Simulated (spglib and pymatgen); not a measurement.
**TbAlPd in Pnma**

```cif
data_Al4Pd4Tb4
_chemical_formula_sum 'Tb4 Al4 Pd4'
_space_group_name_H-M_alt 'Pnma'
_space_group_IT_number 62
_space_group_name_Hall '-P 2ac 2n'
_cell_length_a 6.93418
_cell_length_b 4.44263
_cell_length_c 7.72135
_cell_angle_alpha 90.000
_cell_angle_beta 90.000
_cell_angle_gamma 90.000
loop_
_space_group_symop_operation_xyz
  'x, y, z'
  '-x, -y, -z'
  '-x+1/2, -y, z+1/2'
  'x+1/2, y, -z+1/2'
  'x+1/2, -y+1/2, -z+1/2'
  '-x+1/2, y+1/2, z+1/2'
  '-x, y+1/2, -z'
  'x, -y+1/2, z'
loop_
_atom_site_label
_atom_site_type_symbol
_atom_site_symmetry_multiplicity
_atom_site_Wyckoff_symbol
_atom_site_fract_x
_atom_site_fract_y
_atom_site_fract_z
_atom_site_occupancy
Tb1 Tb 4 c 0.03267 0.25000 0.32014 1
Al1 Al 4 c 0.14289 0.25000 0.93660 1
Pd1 Pd 4 c 0.22579 0.75000 0.11706 1
```

**Question.** Do the factor-group analysis of the Γ-point phonons.

**Answer.** Point group mmm, 12 atoms in the primitive cell, 36 modes. Γ = 6Ag + 3B1g + 6B2g + 3B3g + 3Au + 6B1u + 3B2u + 6B3u. Acoustic: B1u + B2u + B3u. IR active: 5B1u + 2B2u + 5B3u. Raman active: 6Ag + 3B1g + 6B2g + 3B3g. Silent: 3Au. (Labels as in phonopy's character tables, standard setting.)

Coordinates from mp-12722 of the Materials Project (computed, not measured). Worked out with spglib and pymatgen to 0.01 Å.
